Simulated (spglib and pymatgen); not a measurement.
Space group P2₁/c (No. 14); a = 12.2893 Å, b = 7.7901 Å, c = 11.8184 Å, α = γ = 90.00°, β = 111.56°

| atom | site | symmetry | x | y | z |
|---|---|---|---|---|---|
| Na | 4e | 1 | 0.1411 | 0.3925 | 0.3767 |
| Ce | 4e | 1 | 0.3435 | 0.6070 | 0.0888 |
| P | 4e | 1 | 0.1950 | 0.8871 | 0.2490 |
| P | 4e | 1 | 0.3199 | 0.0988 | 0.2478 |
| Se | 4e | 1 | 0.1159 | 0.7958 | 0.0591 |
| Se | 4e | 1 | 0.6889 | 0.1805 | 0.1452 |
| Se | 4e | 1 | 0.0890 | 0.9956 | 0.3452 |
| Se | 4e | 1 | 0.5507 | 0.4716 | 0.3168 |
| Se | 4e | 1 | 0.2066 | 0.2938 | 0.1265 |
| Se | 4e | 1 | 0.4079 | 0.1935 | 0.4366 |

Task: Expand the sites to the full conventional cell.

Result: 40 atoms, in fractional coordinates:

```tsv
atom	x	y	z
Na	0.1411	0.1075	0.8767
Na	0.1411	0.3925	0.3767
Na	0.8589	0.6075	0.6233
Na	0.8589	0.8925	0.1233
Ce	0.3435	0.6070	0.0888
Ce	0.3435	0.8930	0.5888
Ce	0.6565	0.1070	0.4112
Ce	0.6565	0.3930	0.9112
P	0.1950	0.6129	0.7490
P	0.1950	0.8871	0.2490
P	0.8050	0.1129	0.7510
P	0.8050	0.3871	0.2510
P	0.3199	0.0988	0.2478
P	0.3199	0.4012	0.7478
P	0.6801	0.5988	0.2522
P	0.6801	0.9012	0.7522
Se	0.1159	0.7042	0.5591
Se	0.1159	0.7958	0.0591
Se	0.8841	0.2042	0.9409
Se	0.8841	0.2958	0.4409
Se	0.3111	0.6805	0.3548
Se	0.3111	0.8195	0.8548
Se	0.6889	0.1805	0.1452
Se	0.6889	0.3195	0.6452
Se	0.0890	0.5044	0.8452
Se	0.0890	0.9956	0.3452
Se	0.9110	0.0044	0.6548
Se	0.9110	0.4956	0.1548
Se	0.4493	0.5284	0.6832
Se	0.4493	0.9716	0.1832
Se	0.5507	0.0284	0.8168
Se	0.5507	0.4716	0.3168
Se	0.2066	0.2062	0.6265
Se	0.2066	0.2938	0.1265
Se	0.7934	0.7062	0.8735
Se	0.7934	0.7938	0.3735
Se	0.4079	0.1935	0.4366
Se	0.4079	0.3065	0.9366
Se	0.5921	0.6935	0.0634
Se	0.5921	0.8065	0.5634
```

Coordinates from mp-569618 of the Materials Project (computed, not measured). Worked out with spglib and pymatgen to 0.01 Å.
